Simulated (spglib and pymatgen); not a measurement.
# CaZrN$_{2}$: a form to analyse

A powder of CaZrN2 is trigonal.

Simulated powder pattern, Ag Kα, λ = 0.560885 Å (kinematic, ideal powder, no thermal factors, no anomalous dispersion; the 18 strongest lines at most, above 1 %, up to 2θ = 30°):

```
2θ (°)  I/Imax (%)
------  ----------
5.73            33
11.38           14
11.48           24
11.85           65
13.59          100
14.76          5.5
17.51          7.9
19.03           35
19.49           34
20.33          8.5
22.29           13
22.68           23
22.87           11
23.08          6.0
23.83           18
27.37           11
29.32          6.0
29.77          5.3
```

Problem. Index the lines and give the lattice centring and cell parameters.

Solution. Centring R, a = b = 3.314 Å, c = 16.820 Å, α = β = 90.00°, γ = 120.00°. Lines: 5.73° (0003), 11.38° (1 0 -1 1), 11.48° (0006), 11.85° (0 1 -1 2), 13.59° (1 0 -1 4), 14.76° (0 1 -1 5), 17.51° (1 0 -1 7), 19.03° (0 1 -1 8), 19.49° (1 1 -2 0), 20.33° (1 1 -2 3), 22.29° (1 0 -1 10), 22.68° (1 1 -2 6), 22.87° (2 0 -2 2), 23.08° (0 0 0 12), 23.83° (0 2 -2 4), 27.37° (2 0 -2 8), 29.32° (0 1 -1 14), 29.77° (0 2 -2 10). The structure behind the pattern has space group R-3m, hexagonal axes (No. 166); the lines alone need not fix it.

The structure is the DFT-relaxed one (GGA, GGA+U or r2SCAN) of Materials Project entry mp-1029267. By spglib and pymatgen, symprec 0.01 Å.
